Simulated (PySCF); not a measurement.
Gas-phase reaction: 3 CH₄ + 3 C₃H₄ (propyne) ⇌ 4 C₃H₆ (propylene)

Method: PySCF energies plus ideal-gas RRHO corrections (1 bar). The comparison is the NASA 1993 polynomial table, which mixes measured and estimated data. † marks an energy on the PBE0/def2-TZVP geometry and frequencies; other levels use their own. MP2 and CCSD(T) freeze the core. All species are closed-shell singlets. B3LYP is the form with VWN-RPA correlation. MP2 isn't extrapolated to the basis-set limit; its ΔH°(298 K) is -245.0 kJ in def2-SVP and -230.5 kJ in def2-TZVPP. CCSD(T) isn't extrapolated to the basis-set limit; its ΔH°(298 K) is -275.3 kJ in def2-SVP and -257.3 kJ in def2-TZVPP. The harmonic model lacks anharmonicity and excited electronic states, which grow with temperature; levels with a mode under 35 cm⁻¹ are left out. Internal rotation in C₃H₆ (propylene) is treated as a harmonic vibration of one conformer, which makes the entropy rough.

| level | ΔH°(298 K), kJ | minus table | ΔG°(1000 K), kJ |
|---|---|---|---|
| table | -250.9 | - | -7.3 |
| B3LYP/def2-TZVP† | -239.9 | 11.0 | 4.9 |
| BLYP/def2-TZVP† | -211.9 | 39.0 | 32.9 |
| CCSD(T)/def2-TZVPP† | -257.3 | -6.4 | -12.4 |
| HF/def2-TZVP† | -233.6 | 17.3 | 11.2 |
| MP2/def2-TZVPP† | -230.5 | 20.4 | 14.3 |
| PBE/def2-SVP | -307.9 | -57.0 | -63.5 |
| PBE/def2-TZVP† | -271.9 | -21.0 | -27.1 |
| PBE0/def2-QZVP† | -289.5 | -38.6 | -44.6 |
| PBE0/def2-TZVP | -291.3 | -40.4 | -46.5 |
| LDA/def2-TZVP† | -350.2 | -99.3 | -105.3 |
| ωB97X-V/def2-TZVP† | -284.3 | -33.4 | -39.4 |
